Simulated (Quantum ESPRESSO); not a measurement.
**Variants of one calculation on HgSe (F-43m, 2 atoms in the cell)**

```
CELL_PARAMETERS angstrom
      0.00000     3.09633     3.09633
      3.09633     0.00000     3.09633
      3.09633     3.09633     0.00000
ATOMIC_POSITIONS crystal
  Hg 0.00000 0.00000 0.00000
  Se 0.75000 0.75000 0.75000
```

Base run A: PBEsol, GBRV 1.5 ultrasoft (PBESOL) pseudopotentials (Quantum ESPRESSO), self-consistent single point.

Its settings: ecutwfc = 40 Ry; ecutrho = 200 Ry; occupations = smearing; smearing = marzari-vanderbilt; degauss = 0.0099958 Ry; potentials = {Hg: hg_pbesol_v1.uspp.F.UPF, Se: se_pbesol_v1.uspp.F.UPF}; K_POINTS = automatic 6 6 6 0 0 0; conv_thr = 1e-10 Ry.

The starting cell comes from a database of computed structures (which also holds hypothetical and non-ambient phases and stackings), without a prior relaxation at this level. The run gives no clean gap (levels at the Fermi energy touch, overlap or are partly filled at this smearing), which alone does not show that the compound is a metal.

ΔF is the free energy per atom less that of run A. A dash stands where there is no value to compare (another energy zero or no entropy term, no result, no spin, no clean gap, or a mesh too coarse for one). Absolute energies have different zeros for different potentials, functionals, Hubbard and dispersion terms and are not compared across them.

Runs:
- B: K_POINTS: automatic 6 6 6 0 0 0 → automatic 2 2 2 0 0 0
- C: conv_thr: 1e-10 Ry → 0.0073 Ry
- D: ecutrho: 200 Ry → 480 Ry
- E: smearing: marzari-vanderbilt → gaussian; degauss: 0.0099958 Ry → 0.0036749 Ry
- F: nbnd: default → 41
- G: pseudopotentials: {Hg: hg_pbesol_v1.uspp.F.UPF, Se: se_pbesol_v1.uspp.F.UPF} → {Hg: hg_pbe_v1.uspp.F.UPF, Se: se_pbe_v1.uspp.F.UPF}; input_dft: default → pw91 [PW91]
- H: occupations: smearing → tetrahedra_lin; smearing: marzari-vanderbilt → default; degauss: 0.0099958 Ry → default
- I: diago_david_ndim: default → 3

```
run  ΔF (meV/atom)  pressure (GPa)  k-points
---  -------------  --------------  --------
A             0.00           -1.25        16
B            534.4            2.90         3
C             1.90          -11.75        16
D            -0.04           -1.25        16
E            -0.14           -1.23        16
F             0.00           -1.25        16
G                –            1.87        16
H             0.04           -1.23        16
I             0.00           -1.24        16
```

Run G against A: The pressure goes from -1.25 to 1.87 GPa.

Run B against A: The free energy goes up by 534 meV/atom and the pressure goes from -1.25 to 2.90 GPa.

Run C against A: The free energy rises by 1.9 meV/atom and the pressure goes from -1.25 to -11.75 GPa.
